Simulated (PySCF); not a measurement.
C3H6O2Si, SMILES C[C@H]1O[SiH2]C1=O. Heavy atoms are numbered as in [CH3:1][C@H:2]1[O:3][SiH2:4][C:5]1=[O:6]. Hydrogens are named by the atom that carries them.

Geometry optimised at PBE0-D3(BJ)/def2-SVP. The structure was generated by enumeration; whether it is a known compound was not checked.

Method: PBE/def2-TZVP run with PySCF.

ESP charges are fitted to the potential on shells at 1.4 to 2.0 van der Waals radii. Atomic charges (e), one atom of each kind:

```
atom        Löwdin  ESP fit
----------  ------  -------
C1 (CH3)     -0.29    -0.57
C2 (CH)      -0.34     0.35
O3            0.09    -0.42
Si4 (SiH2)    0.25     0.38
C5           -0.38     0.18
O6            0.19    -0.34
H on C1       0.14     0.16
H on C2       0.15     0.04
H on Si4     -0.03    -0.06
```

Give the Mayer and Wiberg (Löwdin basis) orders of the bonds. (The exact figures need the calculation; the answer reports its results.)


| bond | Mayer | Wiberg |
|---|---|---|
| C1–C2 | 1.00 | 1.28 |
| C2–O3 | 1.00 | 1.41 |
| O3–Si4 | 1.13 | 1.44 |
| C2–C5 | 0.81 | 1.11 |
| Si4–C5 | 0.96 | 0.99 |
| C5–O6 | 2.15 | 2.81 |
